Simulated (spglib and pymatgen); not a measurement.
Space group Fm-3m (No. 225); a = b = c = 12.7208 Å, α = β = γ = 90.00°

```tsv
atom	site	symmetry	x	y	z
Cs	8c	-43m	0.2500	0.2500	0.2500
Tl	4b	m-3m	0.5000	0.5000	0.5000
Sb	4a	m-3m	0.0000	0.0000	0.0000
I	24e	4m.m	0.0000	0.0000	0.2386
```

### Question
With the formal charges Cs +1, Tl +1, Sb +3, I -1, give the electrostatic site potentials and the Ewald energy per formula unit.

### Answer
Ewald energy -61.98 eV per Cs2TlSbI6 (-5980 kJ/mol). Potentials: Cs (8c) -6.09 V, Tl (4b) -9.15 V, Sb (4a) -18.99 V, I (24e) 7.61 V (zero of potential: the cell average). This is the point-charge term alone, without repulsion, polarisation or covalency.

The structure is the DFT-relaxed one (GGA, GGA+U or r2SCAN) of Materials Project entry mp-1112105. Analysis: spglib and pymatgen, 0.01 Å.
